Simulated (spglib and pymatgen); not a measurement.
# Ba5Ge3 structure problem

Space group P4/ncc, origin choice 1 (No. 130); a = 8.6103 Å, b = 8.6103 Å, c = 16.6662 Å, α = 90.00°, β = 90.00°, γ = 90.00°

| atom | site | symmetry | x | y | z |
|---|---|---|---|---|---|
| Ba | 16g | 1 | 0.1675 | 0.1974 | 0.1104 |
| Ba | 4c | 4.. | 0.5000 | 0.0000 | 0.2166 |
| Ge | 8f | ..2 | 0.1072 | 0.1072 | 0.7500 |
| Ge | 4c | 4.. | 0.5000 | 0.0000 | 0.0077 |

Which lines does a powder of this crystal give with Cu Kα1 radiation (λ = 1.54056 Å)?

Simulated powder pattern, Cu Kα1, λ = 1.54056 Å (kinematic, ideal powder, no thermal factors, no anomalous dispersion; the 30 strongest lines at most, above 1 %, up to 2θ = 90°):

```
2θ (°)  I/Imax (%)          hkl
------  ----------  -----------
10.61          7.5        (002)
21.31          4.8        (004)
23.24          9.9        (202)
23.70           17        (211)
25.46           11        (212)
25.89          8.5        (114)
28.17          100        (213)
29.31           25        (220)
29.82           71        (204)
32.20          8.5        (006)
32.87           43        (310)
33.88          6.6        (106)
35.59           14        (215)
38.03           13  (321)+(304)
43.40          8.5        (008)
43.65           22  (411)+(324)
44.71           12  (217)+(108)
46.41           18        (413)
49.94           19        (334)
50.35          6.4        (326)
54.36          6.8  (432)+(502)
54.37          7.3  (327)+(308)
55.49          5.8        (318)
58.76           17  (417)+(328)
58.97           15        (514)
62.88          8.5        (530)
66.23           10     (2 1 11)
73.06          6.0        (624)
77.82          5.2     (4 1 11)
88.36          6.3     (5 3 10)
```

Coordinates from mp-21538 of the Materials Project (computed, not measured). (spglib and pymatgen; tolerance 0.01 Å.)
